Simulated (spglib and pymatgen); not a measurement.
Space group R-3m, hexagonal axes (No. 166); a = 2.725 Å, b = 2.725 Å, c = 12.733 Å, α = 90.00°, β = 90.00°, γ = 120.00°

```tsv
atom	site	symmetry	x	y	z
Cu	3a	-3m	0.0000	0.0000	0.0000
Pt	3b	-3m	0.0000	0.0000	0.5000
```

### Question
Describe the stacking of atomic layers parallel to (100) and the surface mesh of an ideal cut.

### Answer
Surface mesh 2.725 Å × 12.733 Å, angle 90.0°, area 34.69 Å². The stacking repeats (up to a lateral shift) every 0.787 Å. Layers (atoms within 0.1 Å grouped), per mesh:

| layer | height (Å) | atoms | gap to next (Å) |
|---|---|---|---|
| 1 | 0.00 | Pt Cu | 0.79 |

Coordinates from mp-644311 of the Materials Project (computed, not measured). (spglib and pymatgen; tolerance 0.01 Å.)
